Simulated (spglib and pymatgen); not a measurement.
An unreduced description of a crystal follows.

```
CELL_PARAMETERS angstrom
     -4.63658     0.16693     1.35224
      0.30994     9.39400    -0.09691
     -7.22899    -9.23250    -6.37633
ATOMIC_POSITIONS crystal
  Al 0.07404 0.55526 0.31641
  Al 0.07404 0.81124 0.81641
  Al 0.05474 0.07456 0.33571
  Al 0.05474 0.33054 0.83571
  F  0.73947 0.60229 0.01063
  F  0.06091 0.87490 0.98000
  F  0.36879 0.06702 0.67212
  F  0.39405 0.54439 0.66629
  F  0.10861 0.73315 0.64149
  F  0.07451 0.36393 0.98583
  F  0.02165 0.30681 0.69366
  F  0.35217 0.97338 0.34357
  F  0.02165 0.81419 0.19366
  F  0.73947 0.15265 0.51063
  F  0.75685 0.57899 0.45846
  F  0.39405 0.52187 0.16629
  F  0.35217 0.44744 0.84357
  F  0.07451 0.34141 0.48583
  F  0.06091 0.81878 0.48000
  F  0.74625 0.17585 0.33236
  F  0.75885 0.70995 0.81976
  F  0.74625 0.22255 0.83236
  F  0.75685 0.07161 0.95846
  F  0.10861 0.28351 0.14149
  F  0.75885 0.66325 0.31976
  F  0.38719 0.43836 0.30855
  F  0.36879 0.01090 0.17212
  F  0.38719 0.91242 0.80855
  Li 0.35914 0.54013 0.02851
  Li 0.77464 0.09431 0.62124
  Li 0.36500 0.00395 0.03088
  Li 0.65810 0.46486 0.72355
  Li 0.35914 0.25057 0.52851
  Li 0.45308 0.42094 0.42857
  Li 0.65810 0.71592 0.22355
  Li 0.77464 0.88185 0.12124
  Li 0.45308 0.16988 0.92857
  Li 0.76404 0.34567 0.12361
  Li 0.36500 0.79149 0.53088
  Li 0.76404 0.63523 0.62361
```

Problem. Reduce this cell to its standard setting and name the space group.

Solution. Orthorhombic, point group mm2, Pearson symbol oP40; the primitive cell holds 40 atoms. Sites, in one of the equivalent choices of origin:

Space group Pna2₁ (No. 33); a = 9.400 Å, b = 8.152 Å, c = 4.833 Å, α = β = γ = 90.00°

| atom | site | symmetry | x | y | z |
|---|---|---|---|---|---|
| Li | 4a | 1 | 0.1255 | 0.8525 | 0.4913 |
| Li | 4a | 1 | 0.1062 | 0.4548 | 0.0055 |
| Li | 4a | 1 | 0.1448 | 0.0475 | 0.9973 |
| Al | 4a | 1 | 0.1280 | 0.2404 | 0.5001 |
| F | 4a | 1 | 0.2370 | 0.2325 | 0.8054 |
| F | 4a | 1 | 0.2248 | 0.0654 | 0.3597 |
| F | 4a | 1 | 0.0233 | 0.2437 | 0.1882 |
| F | 4a | 1 | 0.0281 | 0.4039 | 0.6505 |
| F | 4a | 1 | 0.2463 | 0.3824 | 0.3249 |
| F | 4a | 1 | 0.0113 | 0.0902 | 0.6700 |

Coordinates from mp-556020 of the Materials Project (computed, not measured). Analysis: spglib and pymatgen, 0.01 Å.
